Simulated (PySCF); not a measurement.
Dipole moment (D) of eight silicon and germanium compounds: PBE beside B3LYP, computed with PySCF for isolated molecules in the bases named; differences from unrounded values. The eight are the first of their class met in an unordered collection, after screening for sound electronic states; none was chosen by its value, except that the dipole had to exceed 0.05 D. Each molecule has one DFT geometry for both levels.

| molecule | basis | B3LYP | PBE | difference |
|---|---|---|---|---|
| (silylamino)silyloxymethane (CH9NOSi2), SMILES CO[SiH2]N[SiH3] | def2-TZVP | 0.86 | … | … |
| difluoromethyl(methyl)silane (C2H6F2Si), SMILES FC(F)[SiH2]C | def2-TZVP | 1.62 | … | … |
| CH8ClNSi3, SMILES N[Si@@]1(Cl)C[SiH2][SiH2]1 | def2-TZVP | 1.67 | 1.72 | 0.05 |
| Si(Br)(Me)(OH)2 (CH5BrO2Si), SMILES C[Si](O)(O)Br | def2-TZVP | 0.92 | 0.91 | -0.01 |
| C2H4F2Si2, SMILES C#C[Si@H](F)[SiH2]F | def2-TZVP | 2.09 | 1.95 | -0.14 |
| methyl(methylsilylmethoxy)silane (C3H12OSi2), SMILES C[SiH2]CO[SiH2]C | def2-TZVP | 1.03 | 0.99 | -0.04 |
| Ge(F)3(NCO) (CF3GeNO), SMILES O=C=[N][Ge]([F])([F])[F] | def2-TZVP | 0.60 | 0.58 | -0.03 |
| C2H3ClO2Si, SMILES [SiH]1(Cl)OC=CO1 | def2-TZVP | 1.02 | … | … |

**Question.** Fill in the missing entries. (The exact figures need the calculation; the answer reports its results.)

**Answer.** 
- difluoromethyl(methyl)silane (C2H6F2Si), SMILES FC(F)[SiH2]C, PBE: 1.40
- difluoromethyl(methyl)silane (C2H6F2Si), SMILES FC(F)[SiH2]C, difference: -0.22
- C2H3ClO2Si, SMILES [SiH]1(Cl)OC=CO1, PBE: 0.93
- C2H3ClO2Si, SMILES [SiH]1(Cl)OC=CO1, difference: -0.09
- (silylamino)silyloxymethane (CH9NOSi2), SMILES CO[SiH2]N[SiH3], PBE: 0.82
- (silylamino)silyloxymethane (CH9NOSi2), SMILES CO[SiH2]N[SiH3], difference: -0.04

PBE lies below B3LYP in 7 and above it in 1 of the eight; the mean signed difference is -0.07 and the largest -0.22 D.
